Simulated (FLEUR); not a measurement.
# 1 ML Co on Ag(001), 1 substrate layers: exchange couplings by hand from total energies

Can a spin model with one coupling foretell the energy of a further order of 1 ML Co on Ag(001), 1 substrate layers?

Main program and level: FLEUR MaX-R8.1; LDA (VWN); all-electron FLAPW film, Dirac cores, scalar-relativistic bands.

**1. The starting structure**

The cell holds 2 atoms: 1 Ag and 1 Co. Its edges and angles: a = 2.889 Å, b = 2.889 Å, c = 15.757 Å, α = 90.0°, β = 90.0°, γ = 90.0°. Pseudomorphic film on a typed substrate lattice, hard-sphere layer spacings, unrelaxed. Vacuum lies along c.

As a file:

```xyz
2
Lattice="2.8889 0.0000 0.0000 0.0000 2.8889 0.0000 0.0000 0.0000 15.7570" Properties=species:S:1:pos:R:3
Ag    0.0000    0.0000    7.0000
Co    1.4444    1.4444    8.7570
```

**2. The parallel order**

All energies count from this run.

inpgen writes inp.xml from crystal.txt; cutoffs, mixing, functional, smearing and local orbitals are then set in the file. The k list default-1 (kpts.xml, not shown) is a Γ-centred 10×10×1 mesh; where the ranks do not divide the number of points, some are split in two of half the weight.

inp.xml

```
<?xml version="1.0" encoding="UTF-8" standalone="no"?>
<fleurInput fleurInputVersion="0.39">
   <comment>
      CoAg
   </comment>
   <calculationSetup>
      <cutoffs Kmax="3.6" Gmax="10.8" GmaxXC="10.8" numbands="0"/>
      <scfLoop itmax="120" minDistance="0.00002" maxIterBroyd="15" imix="Anderson" alpha="0.03" precondParam="0.0" spinf="2.0" sdNocoIR="T"/>
      <coreElectrons ctail="T" frcor="F" kcrel="0" coretail_lmax="0"/>
      <xcFunctional name="vwn" relativisticCorrections="F"/>
      <magnetism jspins="2"/>
      <soc l_soc="F" theta="0.0" phi="0.0" spav="F"/>
      <expertModes spex="0" secvar="F"/>
      <geometryOptimization l_f="F" forcealpha="1.0" forcemix="BFGS" epsdisp="0.00001" epsforce="0.00001"/>
      <ldaU l_linMix="F" mixParam="0.05" spinf="1.0"/>
   </calculationSetup>
   <cell>
      <bzIntegration valenceElectrons="34.0" mode="hist" fermiSmearingEnergy="0.00110248">
         <kPointListSelection listName="default-1"/>
         <xi:include xmlns:xi="http://www.w3.org/2001/XInclude" href="kpts.xml"> </xi:include>
      </bzIntegration>
      <xi:include xmlns:xi="http://www.w3.org/2001/XInclude" href="sym.xml"> </xi:include>
      <filmLattice scale="1.0" dVac="8.96" dTilda="11.46">
         <bravaisMatrixFilm>
            <row-1>    5.4592014554650712     0.0000000000000000</row-1>
            <row-2>    0.0000000000000000     5.4592014554650712</row-2>
         </bravaisMatrixFilm>
         <vacuumEnergyParameters vacuum="1" spinUp="-.25" spinDown="-.25"/>
         <vacuumEnergyParameters vacuum="2" spinUp="-.25" spinDown="-.25"/>
      </filmLattice>
   </cell>
   <atomSpecies>
      <species name="Silver (Ag)" element="Ag" atomicNumber="47">
         <mtSphere radius="2.42" gridPoints="801" logIncrement="0.016"/>
         <atomicCutoffs lmax="10" lnonsphr="8"/>
         <electronConfig flipSpins="F">
            <coreConfig>(1s1/2) (2s1/2) (2p1/2) (2p3/2) (3s1/2) (3p1/2) (3p3/2) (4s1/2) (3d3/2) (3d5/2)</coreConfig>
            <valenceConfig>(4p1/2) (4p3/2) (5s1/2) (4d3/2) (4d5/2)</valenceConfig>
            <stateOccupation state="(5s1/2)" spinUp="0.500000" spinDown="0.500000"/>
         </electronConfig>
         <energyParameters s="5" p="5" d="4" f="4"/>
         <lo type="SCLO" l="1" n="4" eDeriv="0"/>
      </species>
      <species name="Cobalt (Co2.001" element="Co" atomicNumber="27">
         <mtSphere radius="2.42" gridPoints="801" logIncrement="0.015"/>
         <atomicCutoffs lmax="10" lnonsphr="8"/>
         <electronConfig flipSpins="F">
            <coreConfig>(1s1/2) (2s1/2) (2p1/2) (2p3/2)</coreConfig>
            <valenceConfig>(3s1/2) (3p1/2) (3p3/2) (4s1/2) (3d3/2) (3d5/2)</valenceConfig>
            <stateOccupation state="(3d3/2)" spinUp="1.5005" spinDown="1.2995"/>
            <stateOccupation state="(3d5/2)" spinUp="3.0" spinDown="1.2"/>
         </electronConfig>
         <energyParameters s="4" p="4" d="3" f="4"/>
         <lo type="SCLO" l="0" n="3" eDeriv="0"/>
         <lo type="SCLO" l="1" n="3" eDeriv="0"/>
      </species>
   </atomSpecies>
   <atomGroups>
      <atomGroup species="Silver (Ag)">
         <filmPos label="                   1">.0000000000 .0000000000 -1.6601585363</filmPos>
         <force calculate="T" relaxXYZ="TTT"/>
      </atomGroup>
      <atomGroup species="Cobalt (Co2.001">
         <filmPos label="                   2">1.000/2.000 1.000/2.000 1.6601585363</filmPos>
         <force calculate="T" relaxXYZ="TTT"/>
      </atomGroup>
   </atomGroups>
   <output dos="F" band="F" slice="F">
      <bandDOS minEnergy="-.5*Htr" maxEnergy="0.5*Htr" sigma="0.015" storeEVData="T"/>
      <plotting iplot="0" polar="F">
         <plot TwoD="T" vec1="  1.0  0.0  0.0" vec2="  0.0  1.0  0.0" vec3="  0.0  0.0  1.0" zero="  0.0  0.0 -0.5" file="plot"/>
      </plotting>
      <moessbauerParams electricFieldGradient="F" isomerShift="F" coreHyperfine="F" valenceHyperfine="F"/>
   </output>
</fleurInput>
```

crystal.txt

```
CoAg
&input film=T cartesian=F /
2.88888500000  0.00000000000  0.00000000000
0.00000000000  2.88888500000  0.00000000000
0.00000000000  0.00000000000  1.00000000000
1.8897261246
1.0 1.0 1.0

2
47 0.00000000000  0.00000000000  -1.66015853633
27 0.50000000000  0.50000000000  1.66015853633 : 2.001

&kpt div1=10 div2=10 div3=1 gamma=T /
```

Launch:

```sh
$ OMP_NUM_THREADS=1 inpgen -f crystal.txt > inpgen.log  # inp.xml is then edited as shown
$ OMP_NUM_THREADS=1 mpirun -n 4 fleur_MPI > fleur.log
```

Output:

```text
Welcome to FLEUR        (www.flapw.de)
      MaX-Release 8.1          (www.max-centre.eu)

 ========== k-point set info ==========
 Selected k-point list: default-1
 k-point list type: mesh
 0 x 0 x 0
 Number of k points: 24

 [... set-up left out ...]
 Iteration:     1   Distance:      45.70070246 me/bohr^3
 Iteration:     2   Distance:      17.70482724 me/bohr^3
 Iteration:     3   Distance:       9.51178857 me/bohr^3
 Iteration:     4   Distance:       8.28274436 me/bohr^3
 Iteration:     5   Distance:       8.61074211 me/bohr^3
[...]
<sumOfEigenvalues value="    -4014.5926794556">
               <coreElectrons value="-3974.4546474008"/>
               <valenceElectrons value="-40.1380320549"/>
            </sumOfEigenvalues>
         [... left out ...]
            <freeEnergy value="-6703.5033318252"/>
            <extrapolationTo0K value="-6703.5031400054"/>
         </totalEnergy>
         <densityConvergence units="me/bohr^3">
            <chargeDensity spin="1" distance="0.0000079129"/>
            <chargeDensity spin="2" distance="0.0000108226"/>
            <overallChargeDensity distance="0.0000149191"/>
            <spinDensity distance="0.0000117006"/>
         </densityConvergence>
      </iteration>
```

The job ended after 27 s (4 MPI ranks of AMD EPYC 9R45, shared host; peak memory 0.32 GiB).

Spin moment in the muffin-tin sphere by atom:

```
atom  spin moment in the muffin-tin sphere (μB)
 Ag1                                       0.00
 Co2                                       1.95
```

Read from the output:

```yaml
free_energy: -182411.6184 eV
program_s_band_gap_on_this_mesh_in_a_metal_only_a_level_spacing: 0.01568 eV
magnetization: 1.904 μB
final_state: ferromagnetic
```

After 34 cycles the largest moment stands at 1.95 μB.

**3. The orders used for the fit**

The other orders were run with the same settings, on meshes that hold the same points. Free energies are divided by the number of Co atoms; q is in fractions of the reciprocal vectors of the first run's cell.

```
            order  atoms     mesh  free energy (eV)     eV per Co  largest moment (μB)
              F +      2  10×10×1      -182411.6184  -182411.6184                 1.95
AF q=(0,1/2,0) +-      4   10×5×1      -364822.9564  -182411.4782                 1.91
```

**4. Counting neighbours**

With E = −Σ J e_i·e_j over ordered pairs of unit vectors, turning a neighbour from parallel to opposed costs 2J a Co atom. So an order lies 2 Σ n J over the parallel one, n being the opposed neighbours in each shell.

```
shell  distance (Å)  neighbours  opposed in AF q=(0,1/2,0) +-  opposed in AF q=(1/2,1/2,0) +-
   J1          2.89           4                             2                               4
   J2          4.09           4                             4                               0
```

Only J1 is kept.

**5. Solving**

```
2 × 2 × J1 = +140.2 meV    (AF q=(0,1/2,0) +-)
J1 = +35.05 meV
```

**6. The test**

The couplings now give the orders that were left out:

```
2 × 4 × (+35.05) = +280.4 meV    (AF q=(1/2,1/2,0) +-)
```

The runs themselves:

```
              order  atoms    mesh  free energy (eV)     eV per Co  largest moment (μB)  over the parallel order (meV)  foretold (meV)
AF q=(1/2,1/2,0) +-      4  5×10×1      -364822.7752  -182411.3876                 1.89                         +230.7          +280.4
```

**7. One more shell**

One try is to add the next shell, though changing moments can also cause the miss. Both differences then fix both couplings, and no order is left for a test.

```
2 × 2 × J1 + 2 × 4 × J2 = +140.2 meV    (AF q=(0,1/2,0) +-)
2 × 4 × J1 = +230.7 meV    (AF q=(1/2,1/2,0) +-)
J1 = +28.84 meV
J2 = +3.11 meV
```

**8. Outcome**

| Quantity | Value |
| --- | --- |
| effective coupling of the reversed pairs, counted on J1 (Co–Co at 2.89 Å) | 35.0 meV |
| largest miss on the orders left out | 50 meV |
| J1 with two shells | 28.8 meV |
| J2 with two shells | 3.11 meV |

What this shows: The model misses the order left out by 50 meV, 22 % of the largest distance from the parallel order, so it holds only roughly. With the next shell added the couplings are J1 = +28.84 and J2 = +3.11 meV, untested. The largest moments of the orders differ by 2.7 % of the greatest. One difference fixes one number: it sums all reversed shells and need not be the coupling of the nearest one, even in sign. With one substrate layer the cell is a free-standing, unrelaxed film and no surface.

[Logs and program files are shortened in this print: banners, set-up blocks, solver, clock and traceback lines can be left out without a mark of their own.]

[Logs are printed without paths, hosts, clocks, repeated set-up lines and the standing remarks that a program may print on its own settings, such as how far it seeks lower states.]

[Hosts, paths, dates, database ids (printed as entryN), source tags and the programs' standing remarks are cut or masked in the printed files.]

[Where a cell is said to come from a database of computed structures, the database is the Materials Project.]
